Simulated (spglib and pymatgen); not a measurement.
# YTl in Pm-3m

Space group Pm-3m (No. 221); a = b = c = 3.778 Å, α = β = γ = 90.00°

```json
[
 {"atom": "Y", "site": "1b", "symmetry": "m-3m", "x": "0.5000", "y": "0.5000", "z": "0.5000"},
 {"atom": "Tl", "site": "1a", "symmetry": "m-3m", "x": "0.0000", "y": "0.0000", "z": "0.0000"}
]
```

The cell is strained by +2 % along [110]; perpendicular directions and fractional coordinates are kept.

**Question.** Give the symmetry of the changed crystal and its independent sites.

**Answer.** Orthorhombic, point group mmm (order 8, from 48), Pearson symbol oS4. Sites in one of the equivalent settings:

Space group Cmmm (No. 65); a = 5.342 Å, b = 5.449 Å, c = 3.778 Å, α = β = γ = 90.00°

```csv
atom,site,symmetry,x,y,z
Y,2c,mmm,0.0000,0.5000,0.5000
Tl,2a,mmm,0.0000,0.0000,0.0000
```

The structure is the DFT-relaxed one (GGA, GGA+U or r2SCAN) of Materials Project entry mp-11575. Worked out with spglib and pymatgen to 0.01 Å.
